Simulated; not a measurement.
The system is Mn2B, space group I4/mcm.

```xyz
6
Lattice="-2.5740 2.5740 2.1040 2.5740 -2.5740 2.1040 2.5740 2.5740 -2.1040" Properties=species:S:1:pos:R:3 pbc="T T T"
Mn    0.8391    3.4131    0.0000
Mn    1.7349    0.8391    0.0000
Mn    1.7349   -0.8391    2.1040
Mn    0.8391    1.7349    2.1040
B     0.0000    0.0000    1.0520
B     0.0000    0.0000    3.1560
```

Method: LDA; plane-wave spin-polarised DFT, collinear, default PAW files, exchange couplings from one run's states. Settings: cutoff 420 eV, 14×14×14 k-mesh, Fermi-Dirac occupations, smearing width 0.1 eV, search for lower states off, 18×18×18 mesh for the sums, bands up to c66, PAW set soft 2, starting moments 0.5 0.5 -0.5 -0.5 0 0 μB. Functional: LDA. Couplings at rigid moments, which can miss size and sign. The cell is a database entry; whether it is the phase that this substance takes at low temperature was not checked, so the results belong to this structure alone. The program's own search for lower states was off in the run that this rests on.

In doubt: couplings from runs with rigid moments are approximate, which bears on exchange couplings and what follows from them.

Question: Predict the J_ij.

The strongest coupling is negative, which favours opposed moments, and the two atoms that it joins are opposed in this run. The largest J_ij, -4.61 meV, joins Mn and Mn at 2.37 Å; values above a tenth of it reach out to 2.73 Å.

Table of the J_ij, nearest shells first. Convention: E = -sum over ordered pairs i != j of J_ij e_i.e_j, unit vectors, each pair twice; J > 0 favours parallel moments.

| from | to | distance (Å) | count | J_ij (meV) |
| --- | --- | --- | --- | --- |
| Mn1 | Mn | 2.37 | 1 | -4.61 |
| Mn1 | Mn | 2.46 | 2 | -0.206 |
| Mn1 | Mn | 2.69 | 2 | -1.44 |
| Mn1 | Mn | 2.69 | 2 | -0.234 |
| Mn1 | Mn | 2.73 | 2 | 0.0840 |
| Mn1 | Mn | 2.73 | 2 | 0.530 |
| Mn1 | Mn | 3.85 | 1 | -0.310 |
| Mn1 | Mn | 3.85 | 1 | -0.196 |
| Mn1 | Mn | 4.06 | 2 | 0.108 |
| Mn1 | Mn | 4.06 | 2 | 0.121 |
| Mn1 | Mn | 4.20 | 4 | 0.163 |
| Mn1 | Mn | 4.20 | 4 | 0.357 |
| Mn1 | Mn | 4.21 | 2 | 0.314 |
| Mn1 | Mn | 4.83 | 2 | -0.273 |
| Mn1 | Mn | 4.83 | 2 | -0.0947 |
| Mn1 | Mn | 4.83 | 2 | -0.0761 |
| Mn1 | Mn | 4.91 | 1 | -0.409 |
| Mn1 | Mn | 4.97 | 2 | -0.236 |
| Mn1 | Mn | 4.97 | 2 | -0.214 |
| Mn1 | Mn | 5.01 | 4 | -0.210 |
| Mn1 | Mn | 5.01 | 4 | -0.194 |
| Mn1 | Mn | 5.15 | 2 | -0.0149 |
| Mn1 | Mn | 5.15 | 2 | -0.0116 |
| Mn1 | Mn | 5.71 | 2 | -0.0337 |
| Mn1 | Mn | 5.71 | 2 | -0.0124 |
| Mn1 | Mn | 5.81 | 4 | -0.126 |

Measured cost of this study's runs, whether or not they are used above (LDA, spin-polarised, Mn2B, 6 atoms, k-mesh 14×14×14, cutoff 420 eV), all on 4 threads of Intel Xeon Platinum 8259CL at 2.50GHz (Skylake/Cascade Lake), shared host:

| run | runs | wall time |
| --- | --- | --- |
| SCF | 2 | 2.2 to 3.8 min each |
| SCF, exchange couplings and bands, from a saved state | 1 | 26 min |

Each time is that of one step. Some steps read the files of earlier runs, which need not all be listed here.

[Logs and program files are shortened in this print: banners, set-up blocks, solver, clock and traceback lines can be left out without a mark of their own.]

[Logs are printed without paths, hosts, clocks, repeated set-up lines and the standing remarks that a program may print on its own settings, such as how far it seeks lower states.]

[Hosts, paths, dates, database ids (printed as entryN), source tags and the programs' standing remarks are cut or masked in the printed files.]

[Where a cell is said to come from a database of computed structures, the database is the Materials Project.]
